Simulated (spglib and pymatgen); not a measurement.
SmBi$_{3}$: one structure

The cell below is in an arbitrary setting: basis, origin, orientation and order of atoms are not standard.

```yaml
crystal:
  lattice:
    - [2.02466, 1.28625, -3.98609]
    - [-3.00881, -2.63338, -2.37802]
    - [-3.05067, 5.06633, 2.80006]
  atoms:
    - { symbol: Bi, position: [0.10493, 0.65988, 0.18689] }
    - { symbol: Bi, position: [0.60493, 0.15988, 0.18689] }
    - { symbol: Bi, position: [0.85493, 0.90988, 0.68689] }
    - { symbol: Sm, position: [0.35493, 0.40988, 0.68689] }
```

Problem. Reduce this cell to its standard setting and name the space group.

Solution. Tetragonal, point group 4/mmm, Pearson symbol tI8; the primitive cell holds 4 atoms. Sites, in one of the equivalent choices of origin:

Space group I4/mmm (No. 139); a = 4.652 Å, b = 4.652 Å, c = 11.313 Å, α = 90.00°, β = 90.00°, γ = 90.00°

| atom | site | symmetry | x | y | z |
|---|---|---|---|---|---|
| Sm | 2a | 4/mmm | 0.0000 | 0.0000 | 0.0000 |
| Bi | 4d | -4m2 | 0.0000 | 0.5000 | 0.2500 |
| Bi | 2b | 4/mmm | 0.0000 | 0.0000 | 0.5000 |

Coordinates from mp-972658 of the Materials Project (computed, not measured). (spglib and pymatgen; tolerance 0.01 Å.)
